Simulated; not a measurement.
Process, species as SMILES: OB(F)F [difluoroborinic acid] -> O[B]F + F atom (the B-F bond at the site shown breaks; other sites are not compared here)
Each molecule is optimised on its own at B3LYP-D3(BJ)/def2-TZVP, one conformer each, not searched for the lowest. Frequencies are from the program.

Property: bond dissociation energy (enthalpy at 298 K, with B3LYP-D3(BJ) rigid-rotor harmonic-oscillator terms), in eV. Cores are frozen in the correlated levels unless marked. UHF or UKS for open shells. No spin-orbit coupling. Non-relativistic unless marked X2C. CBS(X,Y): correlation extrapolated as X^-3; Hartree-Fock from the larger set.

```csv
level,program,bond dissociation energy (eV)
BLYP-D4/def2-TZVPD,unnamed code + dftd4,[?]
B3LYP/def2-TZVPD,unnamed code,7.20
PBE0-D3(BJ)/def2-TZVP,unnamed code + dftd3,7.21
PBE-QIDH/def2-TZVPD,unnamed code,[?]
X2C-CCSD(T)/cc-pVTZ-DK,unnamed code,[?]
"CCSD(T)/CBS(cc-pVTZ,cc-pVQZ)",unnamed code,7.47
```

Q: Complete the blanks.

A: 
- BLYP-D4/def2-TZVPD, bond dissociation energy (eV): 7.22
- PBE-QIDH/def2-TZVPD, bond dissociation energy (eV): 7.28
- X2C-CCSD(T)/cc-pVTZ-DK, bond dissociation energy (eV): 7.33
